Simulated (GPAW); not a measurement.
# Settings that the conductance of a C4 chain between two Pt chains needs, part 2 of 3

How do the numerical settings move the conductance of a C4 chain between two Pt chains?

GPAW 26.7.0; GPAW LCAO, PAW setups; Landauer transmission from Green's functions with principal layers (ASE), zero bias.

So far, transmission at the Fermi level (one spin): 2.00 in steps 2, 3, 4 and 5.

### 6. Varying the lead periods between scatterer and principal layer, 26 atoms: buffer = 6

System of this step: C4 chain between two Pt chains. The cell holds 26 atoms: 22 Pt and 4 C. Its edges and angles: a = 9.000 Å, b = 9.000 Å, c = 57.831 Å, α = 90.0°, β = 90.0°, γ = 90.0°. Regions: left lead, 11 atoms (11 Pt); channel, 4 atoms (4 C); right lead, 11 atoms (11 Pt). Vacuum lies along a and b. The structure is stacked along c, and the current runs across the ab planes.

Input file run.py:

```python
import json
import numpy as np
from ase import Atoms
from ase.transport.calculators import TransportCalculator
from gpaw import GPAW, FermiDirac
from gpaw.lcao.tools import get_lcao_hamiltonian
from scipy.linalg import eigh

# The junction with lead layers at both ends, along the third cell vector
device = Atoms(
    ['Pt', 'Pt', 'Pt', 'Pt', 'Pt', 'Pt', 'Pt', 'Pt', 'Pt', 'Pt', 'Pt', 'C', 'C', 'C', 'C', 'Pt', 'Pt', 'Pt', 'Pt', 'Pt', 'Pt', 'Pt', 'Pt', 'Pt', 'Pt', 'Pt'],
    positions=[
        [4.50000, 4.50000, 1.20000],
        [4.50000, 4.50000, 3.60000],
        [4.50000, 4.50000, 6.00000],
        [4.50000, 4.50000, 8.40000],
        [4.50000, 4.50000, 10.80000],
        [4.50000, 4.50000, 13.20000],
        [4.50000, 4.50000, 15.60000],
        [4.50000, 4.50000, 18.00000],
        [4.50000, 4.50000, 20.40000],
        [4.50000, 4.50000, 22.80000],
        [4.50000, 4.50000, 25.20000],
        [4.50000, 4.50000, 27.01570],
        [4.50000, 4.50000, 28.24570],
        [4.50000, 4.50000, 29.58570],
        [4.50000, 4.50000, 30.81570],
        [4.50000, 4.50000, 32.63140],
        [4.50000, 4.50000, 35.03140],
        [4.50000, 4.50000, 37.43140],
        [4.50000, 4.50000, 39.83140],
        [4.50000, 4.50000, 42.23140],
        [4.50000, 4.50000, 44.63140],
        [4.50000, 4.50000, 47.03140],
        [4.50000, 4.50000, 49.43140],
        [4.50000, 4.50000, 51.83140],
        [4.50000, 4.50000, 54.23140],
        [4.50000, 4.50000, 56.63140]],
    cell=[[9.0, 0.0, 0.0], [0.0, 9.0, 0.0], [0.0, 0.0, 57.8314]],
    pbc=True)

# One principal layer of the lead: the first 5 atoms of the device
lead = Atoms(
    ['Pt', 'Pt', 'Pt', 'Pt', 'Pt'],
    positions=[
        [4.50000, 4.50000, 1.20000],
        [4.50000, 4.50000, 3.60000],
        [4.50000, 4.50000, 6.00000],
        [4.50000, 4.50000, 8.40000],
        [4.50000, 4.50000, 10.80000]],
    cell=[[9.0, 0.0, 0.0], [0.0, 9.0, 0.0], [0.0, 0.0, 12.0]],
    pbc=True)

settings = dict(mode='lcao', basis='dzp', xc='PBE', h=0.2,
                occupations=FermiDirac(0.1), maxiter=250,
                mixer=dict(beta=0.1, nmaxold=8, weight=100.0),
                convergence=dict(density=0.0001))
energies = np.arange(-2, 2 + 1e-9, 0.05)
eta = 0.0001
n1, n2 = 1, 1
# k and -k transmit alike, so half of the mesh across the current serves
mesh = [(i, j) for i in range(n1) for j in range(n2) if (i, j) <= (-i % n1, -j % n2)]
weights = np.array([1 if (i, j) == (-i % n1, -j % n2) else 2 for i, j in mesh]) / (n1 * n2)

# [... helper functions left out ...]
fermi_lead = ground_state(lead, (1, 1, 10), 'lead.txt')
fermi_device = ground_state(device, (1, 1, 2), 'device.txt')
# [... loop over the mesh left out, but for ...]
        # Shift the lead onto the potential of the device's first layer
        shift = ((H[:, 0, 0] - H0[:, 0, 0]) / S0[0, 0]).real.mean()
# [...]
kT = 8.617333e-5 * 77
bias = [0.1, 0.2, 0.5, 1.0, 1.5, 2.0]
# [... integrals and printing left out ...]
```

Run with:

```sh
$ OMP_NUM_THREADS=1 OPENBLAS_NUM_THREADS=2 python run.py
```

The job ended after 9.9 min (2 threads of Intel Xeon Platinum 8488C (Sapphire Rapids), shared host; peak memory 2 GiB).

One spin. Transmission, zone mean against energy, zero at the Fermi level:

energy (eV), transmission, zone mean and a bar:
```
    -2.00       1.91 #############################
    -1.85       1.87 ############################
    -1.70       1.84 ############################
    -1.60       1.84 ############################
    -1.45       1.85 ############################
    -1.30       1.87 ############################
    -1.15       1.88 ############################
    -1.05       1.87 ############################
    -0.90       1.86 ############################
    -0.75       1.86 ############################
    -0.60       1.88 ############################
    -0.50       1.91 #############################
    -0.35       1.95 #############################
    -0.20       1.99 ##############################
    -0.05       2.00 ##############################
     0.00       2.00 ##############################
     0.05       2.00 ##############################
     0.20       2.00 ##############################
     0.35       1.97 ##############################
     0.50       1.86 ############################
     0.60       1.61 ########################
     0.75       0.00 
     0.90       0.00 
     1.05       0.00 
     1.15       0.00 
     1.30       0.00 
     1.45       0.00 
     1.60       0.00 
     1.70       0.00 
     1.85       0.00 
     2.00       0.00
```

The conductance equals that of the base run to 0.2 %. Couplings past the next layer reach 8.1e-6 eV, small enough to drop; the matrix elements of the cell's first layer differ from the bulk lead's by up to 0.054 eV. That layer keeps its own values in the calculation, and only beyond it is the lead taken as perfect.

### 7. Convergence in the lead periods between scatterer and principal layer

The runs and the base run on one axis.

This step: convergence of the conductance (GPAW 26.7.0).

The conductance stays at 2.00 G₀ for lead periods between scatterer and principal layer from 0 to 6.

### 8. Varying the smearing: width = 0.01

Smearing helps the SCF of a metal converge, but it blurs occupations at band edges near the Fermi level.

This step: GPAW LCAO, PAW setups; Landauer transmission from Green's functions with principal layers (ASE), zero bias (GPAW 26.7.0).

System of this step: C4 chain between two Pt chains. The cell holds 18 atoms: 14 Pt and 4 C. Its edges and angles: a = 9.000 Å, b = 9.000 Å, c = 38.631 Å, α = 90.0°, β = 90.0°, γ = 90.0°. Regions: left lead, 7 atoms (7 Pt); channel, 4 atoms (4 C); right lead, 7 atoms (7 Pt). Vacuum lies along a and b. The structure is stacked along c, and the current runs across the ab planes.

run.py: that of step 6 with these lines changed.

```diff
@@ -10,3 +10,3 @@
 device = Atoms(
-    ['Pt', 'Pt', 'Pt', 'Pt', 'Pt', 'Pt', 'Pt', 'Pt', 'Pt', 'Pt', 'Pt', 'C', 'C', 'C', 'C', 'Pt', 'Pt', 'Pt', 'Pt', 'Pt', 'Pt', 'Pt', 'Pt', 'Pt', 'Pt', 'Pt'],
+    ['Pt', 'Pt', 'Pt', 'Pt', 'Pt', 'Pt', 'Pt', 'C', 'C', 'C', 'C', 'Pt', 'Pt', 'Pt', 'Pt', 'Pt', 'Pt', 'Pt'],
     positions=[
@@ -19,22 +19,14 @@
         [4.50000, 4.50000, 15.60000],
-        [4.50000, 4.50000, 18.00000],
-        [4.50000, 4.50000, 20.40000],
-        [4.50000, 4.50000, 22.80000],
-        [4.50000, 4.50000, 25.20000],
-        [4.50000, 4.50000, 27.01570],
-        [4.50000, 4.50000, 28.24570],
-        [4.50000, 4.50000, 29.58570],
-        [4.50000, 4.50000, 30.81570],
+        [4.50000, 4.50000, 17.41570],
+        [4.50000, 4.50000, 18.64570],
+        [4.50000, 4.50000, 19.98570],
+        [4.50000, 4.50000, 21.21570],
+        [4.50000, 4.50000, 23.03140],
+        [4.50000, 4.50000, 25.43140],
+        [4.50000, 4.50000, 27.83140],
+        [4.50000, 4.50000, 30.23140],
         [4.50000, 4.50000, 32.63140],
         [4.50000, 4.50000, 35.03140],
-        [4.50000, 4.50000, 37.43140],
-        [4.50000, 4.50000, 39.83140],
-        [4.50000, 4.50000, 42.23140],
-        [4.50000, 4.50000, 44.63140],
-        [4.50000, 4.50000, 47.03140],
-        [4.50000, 4.50000, 49.43140],
-        [4.50000, 4.50000, 51.83140],
-        [4.50000, 4.50000, 54.23140],
-        [4.50000, 4.50000, 56.63140]],
-    cell=[[9.0, 0.0, 0.0], [0.0, 9.0, 0.0], [0.0, 0.0, 57.8314]],
+        [4.50000, 4.50000, 37.43140]],
+    cell=[[9.0, 0.0, 0.0], [0.0, 9.0, 0.0], [0.0, 0.0, 38.6314]],
     pbc=True)
@@ -54,3 +46,3 @@
 settings = dict(mode='lcao', basis='dzp', xc='PBE', h=0.2,
-                occupations=FermiDirac(0.1), maxiter=250,
+                occupations=FermiDirac(0.01), maxiter=250,
                 mixer=dict(beta=0.1, nmaxold=8, weight=100.0),
```

Wall time 3.4 min (2 threads); peak memory 1.4 GiB.

Numbers from this step:

| Quantity | Value |
| --- | --- |
| conductance | 2.003 G₀ |
| largest misfit of the first principal layer | 0.3292 eV |
| shift that aligns the lead | 0.09542 eV |
| basis functions of the junction | 430 |
| transmission at the Fermi level (one spin) | 2.003 |

One spin. The transmission, zone mean by energy, zero at the Fermi level:

```
energy (eV)  transmission, zone mean
      -2.00                     1.92
      -1.85                     1.89
      -1.70                     1.87
      -1.60                     1.86
      -1.45                     1.87
      -1.30                     1.89
      -1.15                     1.91
      -1.05                     1.92
      -0.90                     1.92
      -0.75                     1.91
      -0.60                     1.89
      -0.50                     1.89
      -0.35                     1.90
      -0.20                     1.95
      -0.05                     2.00
       0.00                     2.00
       0.05                     2.00
       0.20                     1.97
       0.35                     1.97
       0.50                     1.96
       0.60                     1.83
       0.75                    0.447
       0.90                   9.7e-4
       1.05                   8.4e-4
       1.15                   7.9e-4
       1.30                   7.3e-4
       1.45                   6.9e-4
       1.60                   6.6e-4
       1.70                   6.4e-4
       1.85                   6.2e-4
       2.00                   6.1e-4
```

Not self-consistent under bias; the bias window is split evenly. Table of current through one cell, from the zero-bias transmission by bias:

| bias (V) | current through one cell, from the zero-bias transmission (μA) |
| --- | --- |
| 0.100 | 15.5 |
| 0.200 | 31.0 |
| 0.500 | 76.7 |
| 1.000 | 152 |
| 1.500 | 217 |
| 2.000 | 256 |

The conductance equals that of the base run to 0.2 %. The first layer now differs from the lead by 0.33 eV after a shift of 0.095 eV, a far poorer match of lead and junction than at the start, whatever the conductance shows.

### 9. Smearing: width = 0.03

run.py: that of step 8 with these lines changed.

```diff
@@ -46,3 +46,3 @@
 settings = dict(mode='lcao', basis='dzp', xc='PBE', h=0.2,
-                occupations=FermiDirac(0.01), maxiter=250,
+                occupations=FermiDirac(0.03), maxiter=250,
                 mixer=dict(beta=0.1, nmaxold=8, weight=100.0),
```

Run time: 3.6 min. Hardware: 2 threads; peak memory 1.4 GiB.

Numbers from this step:

- largest misfit of the first principal layer: 0.2634 eV
- shift that aligns the lead: 0.07362 eV

One spin. Transmission, zone mean against energy, zero at the Fermi level:

| energy (eV) | transmission, zone mean |
| --- | --- |
| -2.000 | 1.92 |
| -1.800 | 1.87 |
| -1.600 | 1.86 |
| -1.400 | 1.88 |
| -1.200 | 1.90 |
| -1.000 | 1.91 |
| -0.800 | 1.89 |
| -0.600 | 1.88 |
| -0.400 | 1.90 |
| -0.200 | 1.96 |
| 0.000 | 2.00 |
| 0.200 | 1.98 |
| 0.400 | 1.97 |
| 0.600 | 1.79 |
| 0.800 | 0.0888 |
| 1.000 | 8.7e-4 |
| 1.200 | 7.7e-4 |
| 1.400 | 7.0e-4 |
| 1.600 | 6.6e-4 |
| 1.800 | 6.3e-4 |
| 2.000 | 6.1e-4 |

Crossings of the lead's bands, unfolded to its shortest repeat. Table of open channels, zone mean by energy, zero at the Fermi level:

| energy (eV) | open channels, zone mean |
| --- | --- |
| -2.000 | 3 |
| -1.800 | 3 |
| -1.600 | 3 |
| -1.400 | 4 |
| -1.200 | 4 |
| -1.000 | 6 |
| -0.800 | 6 |
| -0.600 | 6 |
| -0.400 | 6 |
| -0.200 | 6 |
| 0.000 | 4 |
| 0.200 | 4 |
| 0.400 | 3 |
| 0.600 | 3 |
| 0.800 | 3 |
| 1.000 | 1 |
| 1.200 | 1 |
| 1.400 | 1 |
| 1.600 | 1 |
| 1.800 | 1 |
| 2.000 | 1 |

Not self-consistent under bias; the bias window is split evenly. The current through one cell, from the zero-bias transmission by bias:

| bias (V) | current through one cell, from the zero-bias transmission (μA) |
| --- | --- |
| 0.100 | 15.5 |
| 0.200 | 31.0 |
| 0.500 | 76.9 |
| 1.000 | 152 |
| 1.500 | 217 |
| 2.000 | 255 |

The conductance equals that of the base run to 0.2 %. The first layer now differs from the lead by 0.26 eV after a shift of 0.074 eV, a far poorer match of lead and junction than at the start, whatever the conductance shows.

### 10. Varying the smearing: width = 0.2

run.py: that of step 9 with these lines changed.

```diff
@@ -46,3 +46,3 @@
 settings = dict(mode='lcao', basis='dzp', xc='PBE', h=0.2,
-                occupations=FermiDirac(0.03), maxiter=250,
+                occupations=FermiDirac(0.2), maxiter=250,
                 mixer=dict(beta=0.1, nmaxold=8, weight=100.0),
```

Wall time 2.5 min (2 threads); peak memory 1.4 GiB.

One spin. Table of transmission, zone mean by energy, zero at the Fermi level:

```csv
energy (eV),"transmission, zone mean"
-2.00,1.87
-1.85,1.84
-1.70,1.82
-1.60,1.81
-1.45,1.80
-1.30,1.80
-1.15,1.81
-1.05,1.82
-0.90,1.84
-0.75,1.87
-0.60,1.90
-0.50,1.92
-0.35,1.95
-0.20,1.98
-0.05,2.00
0.00,2.00
0.05,2.00
0.10,2.00
0.20,2.00
0.35,1.96
0.50,1.83
0.60,1.49
0.75,0.00110
0.90,9.4e-4
1.05,8.4e-4
1.15,7.9e-4
1.30,7.3e-4
1.45,6.9e-4
1.60,6.6e-4
1.70,6.5e-4
1.85,6.3e-4
2.00,6.1e-4
```

The conductance equals that of the base run to 0.2 %.

### 11. Smearing: width = 0.4

run.py: that of step 10 with these lines changed.

```diff
@@ -46,3 +46,3 @@
 settings = dict(mode='lcao', basis='dzp', xc='PBE', h=0.2,
-                occupations=FermiDirac(0.2), maxiter=250,
+                occupations=FermiDirac(0.4), maxiter=250,
                 mixer=dict(beta=0.1, nmaxold=8, weight=100.0),
```

The job ended after 4.3 min (2 threads; peak memory 1.4 GiB).

One spin. The transmission, zone mean by energy, zero at the Fermi level:

energy (eV), transmission, zone mean and a bar:
```
   -2.000       1.78 ###########################
   -1.800       1.73 ##########################
   -1.600       1.71 ##########################
   -1.400       1.72 ##########################
   -1.200       1.75 ##########################
   -1.000       1.80 ###########################
   -0.800       1.85 ############################
   -0.600       1.89 ############################
   -0.400       1.94 #############################
   -0.200       1.98 ##############################
    0.000       2.00 ##############################
    0.050       2.00 ##############################
    0.200       1.98 ##############################
    0.400       1.81 ###########################
    0.600       0.00 
    0.800       0.00 
    1.000       0.00 
    1.200       0.00 
    1.400       0.00 
    1.600       0.00 
    1.800       0.00 
    2.000       0.00
```

The conductance equals that of the base run to 0.2 %.

### 12. Convergence in the smearing

This step: convergence of the conductance (GPAW 26.7.0).

The conductance stays at 2.00 G₀ for smearing from 0.01 to 0.4 eV.

### 13. Density threshold: conv = 0.1

The Hamiltonian is taken from the last density. The density threshold is one of the tests that end the cycle; the energy must settle too, so a loose value may not be the test that decides.

This step: GPAW LCAO, PAW setups; Landauer transmission from Green's functions with principal layers (ASE), zero bias (GPAW 26.7.0).

run.py: that of step 11 with these lines changed.

```diff
@@ -46,5 +46,5 @@
 settings = dict(mode='lcao', basis='dzp', xc='PBE', h=0.2,
-                occupations=FermiDirac(0.4), maxiter=250,
+                occupations=FermiDirac(0.1), maxiter=250,
                 mixer=dict(beta=0.1, nmaxold=8, weight=100.0),
-                convergence=dict(density=0.0001))
+                convergence=dict(density=0.1))
 energies = np.arange(-2, 2 + 1e-9, 0.05)
```

Run time: 3 min. Hardware: 2 threads; peak memory 1.4 GiB.

Numbers from this step:

- conductance: 1.812 G₀
- largest misfit of the first principal layer: 0.6624 eV
- shift that aligns the lead: 0.02760 eV
- transmission at the Fermi level (one spin): 1.811

One spin. Table of transmission, zone mean by energy, zero at the Fermi level:

```
energy (eV)  transmission, zone mean
     -2.000                     1.82
     -1.800                     1.79
     -1.600                     1.77
     -1.400                     1.74
     -1.200                     1.69
     -1.000                     1.69
     -0.800                     1.81
     -0.600                     1.99
     -0.550                     2.00
     -0.400                     1.91
     -0.200                     1.72
      0.000                     1.81
      0.200                     1.99
      0.300                     2.00
      0.400                     2.00
      0.600                     1.45
      0.800                  0.00106
      1.000                   8.4e-4
      1.200                   7.3e-4
      1.400                   6.6e-4
      1.600                   6.1e-4
      1.800                   5.9e-4
      2.000                   5.8e-4
```

Crossings of the lead's bands, unfolded to its shortest repeat. Table of open channels, zone mean by energy, zero at the Fermi level:

energy (eV), open channels, zone mean and a bar from the least value:
```
   -2.000       3.00 ############
   -1.800       3.00 ############
   -1.600       3.00 ############
   -1.400       4.00 ##################
   -1.200       6.00 ##############################
   -1.000       6.00 ##############################
   -0.800       6.00 ##############################
   -0.600       6.00 ##############################
   -0.400       6.00 ##############################
   -0.200       4.00 ##################
    0.000       4.00 ##################
    0.200       4.00 ##################
    0.400       3.00 ############
    0.600       3.00 ############
    0.800       1.00 
    1.000       1.00 
    1.200       1.00 
    1.400       1.00 
    1.600       1.00 
    1.800       1.00 
    2.000       1.00
```

Not self-consistent under bias; the bias window is split evenly. Current through one cell, from the zero-bias transmission against bias:

```csv
bias (V),"current through one cell, from the zero-bias transmission (μA)"
0.100,14.0
0.200,28.2
0.500,71.1
1.000,146
1.500,206
2.000,240
```

The conductance, 1.81 G₀, lies 9.5 % below that of the base run. The first layer now differs from the lead by 0.66 eV after a shift of 0.028 eV, a far poorer match of lead and junction than at the start, whatever the conductance shows.

[end of part 2 of 3]

[Logs are printed without paths, hosts, clocks, repeated set-up lines and the standing remarks that a program may print on its own settings, such as how far it seeks lower states.]

[Hosts, paths, dates, database ids (printed as entryN), source tags and the programs' standing remarks are cut or masked in the printed files.]
